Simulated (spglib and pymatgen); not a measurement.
Simulated powder pattern, Cu Kα, λ = 1.54184 Å (kinematic, ideal powder, no thermal factors, no anomalous dispersion; the 14 strongest lines at most, above 1 %, up to 2θ = 90°):

```
2θ (°)  I/Imax (%)
------  ----------
19.09           60
22.07           35
26.15           65
29.34           52
38.03           86
45.89           20
47.33          100
48.40           45
49.32           17
51.48           51
52.03           48
55.40           26
73.80           32
84.14           19
```

### Question
To which candidate does the pattern belong?
A) Nd2Ni12As7, P-6 (No. 174), a = b = 9.3661 Å, c = 3.8682 Å, α = β = 90.00°, γ = 120.00°
B) Li5Ni9P7, P-6 (No. 174), a = b = 8.9403 Å, c = 3.6135 Å, α = β = 90.00°, γ = 120.00°
C) Li5Ni9As7, P-6 (No. 174), a = b = 9.3000 Å, c = 3.7611 Å, α = β = 90.00°, γ = 120.00°
D) Ce2Ni12As7, P-6 (No. 174), a = b = 9.4023 Å, c = 3.8975 Å, α = β = 90.00°, γ = 120.00°

### Answer
C, Li5Ni9As7, P-6 (No. 174), a = b = 9.3000 Å, c = 3.7611 Å, α = β = 90.00°, γ = 120.00°

Other candidates: Li5Ni9P7, DFT-relaxed, Materials Project mp-1211138; Nd2Ni12As7, DFT-relaxed, Materials Project mp-1191002; Ce2Ni12As7, DFT-relaxed, Materials Project mp-1191623.

The structure is the DFT-relaxed one (GGA, GGA+U or r2SCAN) of Materials Project entry mp-1211146. Analysis: spglib and pymatgen, 0.01 Å.
